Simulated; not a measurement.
# P on Cu(110): change of the work function, part 4 of 4

How does P on the hollow site change the work function of Cu(110) as the layer fills?

Plane-wave DFT, PBE, built-in PAW.

So far, work function, upper face (eV): step 2 (the clean slab) 4.43; step 3 (37 atoms, coverage 0.111 ML, cell 3x3) 4.64; step 4 (17 atoms, coverage 0.25 ML, cell 2x2) 4.91; step 5 (18 atoms, coverage 0.5 ML, cell 2x2) 5.20.

### 6. Adsorbate added, k-mesh 12×12×1, coverage 1 ML

System of this step: Cu4P (P/Cu(110)). The cell holds 5 atoms: 4 Cu and 1 P. Its edges and angles: a = 3.610 Å, b = 2.553 Å, c = 22.878 Å, α = 90.0°, β = 90.0°, γ = 90.0°. Vacuum lies along c.

Another coverage, to see how the dipoles act on each other as their distance changes.

input.yaml reads:

```yaml
crystal:
  lattice:
    - [3.61, 0.0, 0.0]
    - [0.0, 2.5526554801, 0.0]
    - [0.0, 0.0, 22.8780594899]
  atoms:
    - { symbol: Cu, position: [0.5, 0.5, 0.3933900077] }
    - { symbol: Cu, position: [0.0, 0.0, 0.4491782944] }
    - { symbol: Cu, position: [0.5, 0.5, 0.5082902979] }
    - { symbol: Cu, position: [0.0, 0.0, 0.5592712463] }
    - { symbol: P, position: [0.5, 0.5, 0.6066099923] }
kpoints:
  mp_grid: { grid: [12, 12, 1] }
hamiltonian:
  xc: pbe
scf:
  occupations: { method: fermi_dirac, width: 0.1 }
  convergence: { dr2_threshold: 1.0e-08 }
efield:
  axis: 3
  dipole_correction: true
  ramp_position: 0.97
  ramp_width: 0.06
relax:
  f_tol: 0.02
  max_steps: 60
  constraints: [{ sites: [0, 1] }]
output:
  write_potential: true
  write_density: true
  volumetric_format: npy
```

Command:

```console
$ dft run input.yaml --threads 4 --pin off --max-ram 16384MiB --backend cpu --events-out ev --progress --plain --runs-dir out
```

Numbers of over 12 decimals in the logs are rounded to 6 here.

What it wrote:

```text
[...]
Crystal: 5 atoms, lattice volume = 210.823 Å³
Basis set: ecut = 420 eV, 4137 PW (Γ), exchange–correlation on 50×36×320 points (8 copies of the dense FFT grid, shifted against one another)
Bands: 49, of which v1, the nominal top of the filled ones, is band 41 counted from 1 (40 counted from 0)
Symmetry: 4 space group operations
[...]
--- Relaxed structure (5 steps of the walk, 5 accepted, 0 SCFs on fresh bases) ---
  F+E_penalty+E_count = -27255.11790844 eV   max|allowed force component| = 6.353e-4 eV/Å
  atoms:
    - { symbol: Cu, position: [0.5, 0.5, 0.393390] }
    - { symbol: Cu, position: [0.0, 0.0, 0.4491782944] }
    - { symbol: Cu, position: [0.5, 0.5, 0.506143] }
    - { symbol: Cu, position: [0.0, 0.0, 0.566775] }
    - { symbol: P, position: [0.5, 0.5, 0.612436] }
[key lines of the parts left out:]
SCF converged after 7 iterations
Free energy (F): -27255.117908 eV
Fermi energy:    1.186255 eV
Dipole field:    D = -0.018116 V/Å  (p = -0.021106 e·Å, saw-weighted, corrected)
Work function:   Φ+ = 4.9666 eV   Φ− = 4.5522 eV
```

The job ended after 63 s (4 threads of Arm Neoverse V1, shared host; peak memory 0.73 GiB; 4.1 min of CPU time).

Step by step:

```
step  energy less that of the first step (eV)  largest force component (eV/Å)
   1                                   0.0000                          1.2061
   2                                  -0.0602                          0.8242
   3                                  -0.1198                          0.1114
   4                                  -0.1219                          0.0278
   5                                  -0.1220                          0.0006
```

The run keeps the 4 symmetry operations that it works with, so distortions that break them were not tested.

The atoms that moved most (Å):

```
atom     dx     dy      dz  length
 Cu4  0.000  0.000   0.172   0.172
  P5  0.000  0.000   0.133   0.133
 Cu3  0.000  0.000  -0.049   0.049
```

The relaxed structure:

```
Cu P
1.0
     3.61000    0.00000    0.00000
     0.00000    2.55266    0.00000
     0.00000    0.00000   22.87806
Cu P
4 1
Direct
  0.50000 0.50000 0.39339
  0.00000 0.00000 0.44918
  0.50000 0.50000 0.50614
  0.00000 0.00000 0.56678
  0.50000 0.50000 0.61244
```

Running mean over 1.276 Å of the planar mean; the ramp of the sawtooth is left out. The electron's electrostatic potential energy less the Fermi level by z:

```
z (Å)  electron's electrostatic potential energy less the Fermi level (eV)
  3.5                                                                 4.55
  4.0                                                                 4.55
  4.5                                                                 4.55
  5.0                                                                 4.55
  5.5                                                                 4.55
  6.0                                                                 4.53
  6.5                                                                 4.48
  7.0                                                                 4.30
  7.5                                                                 3.65
  8.0                                                                 1.08
  8.5                                                                -3.74
  9.0                                                                -7.45
  9.5                                                                -8.43
 10.0                                                                -8.61
 10.5                                                                -8.57
 11.0                                                                -8.54
 11.5                                                                -8.50
 12.0                                                                -8.12
 12.5                                                                -8.61
 13.0                                                                -10.9
 13.5                                                                -12.5
 14.0                                                                -10.9
 14.5                                                                -5.39
 15.0                                                                0.752
 15.5                                                                 3.91
 16.0                                                                 4.73
 16.5                                                                 4.91
 17.0                                                                 4.95
 17.5                                                                 4.96
 18.0                                                                 4.97
 18.5                                                                 4.97
 19.0                                                                 4.97
 19.5                                                                 4.97
```

The relaxation took 5 steps and lowered the energy by 0.12 eV; the largest force on the free atoms ends at 6.4e-4 eV/Å.

The covered face has 4.97 eV, +0.53 eV against the clean one; the bare back face has moved by +0.13 eV, a measure of how thin the slab is.

### 7. Work function against coverage

This step: plane-wave DFT, PBE, built-in PAW; work function against coverage.

The runs are now put side by side.

This step gave:

```yaml
work_function_of_the_clean_face: 4.434 eV
largest_change_of_the_work_function: 0.7677 eV
```

Work function of the covered face against coverage:

```
coverage (adsorbates/nm²)  work function of the covered face (eV)
                     0.00                                    4.43
                     1.21                                    4.64
                     2.71                                    4.91
                     5.43                                    5.20
                    10.85                                    4.97
```

The dipole per adsorbate comes from the change of the cell's dipole. Coverage, by row:

```
coverage (1/nm²)  coverage (ML)  work function (eV)  change (eV)  dipole per adsorbate, positive end outwards (debye)  mean height of the added atoms over the highest substrate atom (Å)
           1.206         0.1111               4.645       0.2108                                               -0.597                                                               0.928
           2.713           0.25               4.914       0.4798                                               -0.575                                                              0.9087
           5.426            0.5               5.202       0.7677                                               -0.423                                                              0.8669
           10.85              1               4.967       0.5326                                                 -0.1                                                               1.045
```

### 8. Summary of results

| Quantity | Value |
| --- | --- |
| work function of the clean face | 4.43 eV |
| work function at 0.11 ML | 4.64 eV |
| work function at 0.25 ML | 4.91 eV |
| work function at 0.5 ML | 5.20 eV |
| work function at 1 ML | 4.97 eV |
| dipole per adsorbate at 0.11 ML, positive end outwards | -0.60 D |

**Reading.** P raises the work function of Cu(110) at the lowest coverage, by 0.21 eV: the adsorbate layer has its negative end outwards. The dipole per adsorbate falls from 0.60 to 0.10 D as the layer fills. Neighbouring dipoles depolarise each other, and heights and bonding change with coverage too. The slab has 4 layers, at the tabulated experimental lattice constant, one starting site was run, and quantum-size effects of a slab this thin can reach one or two tenths of an eV.

[Logs are printed without paths, hosts, clocks, repeated set-up lines and the standing remarks that a program may print on its own settings, such as how far it seeks lower states.]

[Hosts, paths, dates, database ids (printed as entryN), source tags and the programs' standing remarks are cut or masked in the printed files.]

[Maps of the electrostatic potential energy from the program leave out the sawtooth potential of an applied field or a dipole correction, so their vacuum need not be flat; planar profiles and work functions include it.]
